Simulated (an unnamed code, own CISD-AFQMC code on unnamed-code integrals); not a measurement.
CHF, SMILES `[CH]F` (lower singlet) (charge 0, multiplicity 1). This singlet lies 0.65 eV below the relaxed triplet at the level composite: frozen-core CCSD(T) with HF/cc-pV5Z and the correlation energy extrapolated as X^-3 from cc-pVQZ and cc-pV5Z, plus CCSDT(Q) minus CCSD(T) in cc-pVTZ // PBE0-D3(BJ)/def2-TZVP (unnamed code).

Z-matrix (Å, degrees):
```
C
F 1 1.3005
H 1 1.1265 2 102.32
```
Charge 0, spin multiplicity 1.

Frozen-core energies in cc-pVTZ from the unnamed code at a geometry from PBE0-D3(BJ)/def2-TZVP; the HF reference has <S^2> = 0.00 (restricted, and unstable towards unrestricted orbitals) and the T1 diagnostic is 0.018.

| level | energy (Ha) |
|---|---|
| HF | -137.81109 |
| MP2 | -138.19812 |
| CCSD | -138.21504 |
| CCSD(T) | -138.22897 |

Question: Estimate the energies of CCSDT, phaseless AFQMC, CISD trial (own CISD-AFQMC code on the unnamed code integrals; ±0.34 mHa) and CCSDT(Q), and give each level's difference from CCSDT(Q).

Answer: 
```json
[
 {"level": "MP2", "energy (Ha)": "-138.19812", "difference from CCSDT(Q) (mHa)": "32.10"},
 {"level": "CCSD", "energy (Ha)": "-138.21504", "difference from CCSDT(Q) (mHa)": "15.19"},
 {"level": "CCSD(T)", "energy (Ha)": "-138.22897", "difference from CCSDT(Q) (mHa)": "1.26"},
 {"level": "CCSDT", "energy (Ha)": "-138.22961", "difference from CCSDT(Q) (mHa)": "0.62"},
 {"level": "phaseless AFQMC, CISD trial (own CISD-AFQMC code on the unnamed code integrals; ±0.34 mHa)", "energy (Ha)": "-138.23027", "difference from CCSDT(Q) (mHa)": "-0.05"},
 {"level": "CCSDT(Q)", "energy (Ha)": "-138.23023", "difference from CCSDT(Q) (mHa)": "0.00"}
]
```
